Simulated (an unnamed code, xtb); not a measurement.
Process, species as SMILES: CO[SiH2][OH+]C → C[Si](C)(O)[OH2+]
Structures are relaxed separately at B3LYP-D3(BJ)/def2-TZVP in the unnamed code, one conformer each, not searched for the lowest.

Quantity: isomerisation energy (electronic energy difference), in eV. Correlated levels leave the core frozen unless marked. Spin-orbit coupling is left out. Non-relativistic. CBS(X,Y): correlation extrapolated as X^-3; Hartree-Fock from the larger set. [CCSD(T)-MP2]/basis is that difference in the basis named.

```csv
level,program,isomerisation energy (eV)
GFN2-xTB,xtb,0.09
revPBE-D3(BJ)/def2-TZVPD,unnamed code + dftd3,-2.17
revPBE-D4/def2-TZVPD,unnamed code + dftd4,-2.17
B3LYP-D4/def2-TZVPD,unnamed code + dftd4,-2.00
PBE0-D3(BJ)/def2-TZVPD,unnamed code + dftd3,-2.22
PBE0-D4/def2-TZVPD,unnamed code + dftd4,-2.22
PBE0/def2-TZVPD,unnamed code,-2.20
BHLYP-D4/def2-TZVPD,unnamed code + dftd4,-1.98
r2SCAN0-D4/def2-TZVPD,unnamed code + dftd4,-2.25
B2GP-PLYP/def2-TZVPD,unnamed code,-2.05
SCS-MP2/cc-pV(D+d)Z,unnamed code,-1.92
SCS-MP2/cc-pwCVTZ,unnamed code,-2.04
CCSD(T)/cc-pV(D+d)Z,unnamed code,-1.95
"RI-MP2/CBS(cc-pV(T+d)Z,cc-pV(Q+d)Z)+[CCSD(T)-MP2]/cc-pV(T+d)Z",unnamed code,-2.18
"CCSD(T)/CBS(cc-pV(T+d)Z,cc-pV(Q+d)Z)",unnamed code,-2.19
```
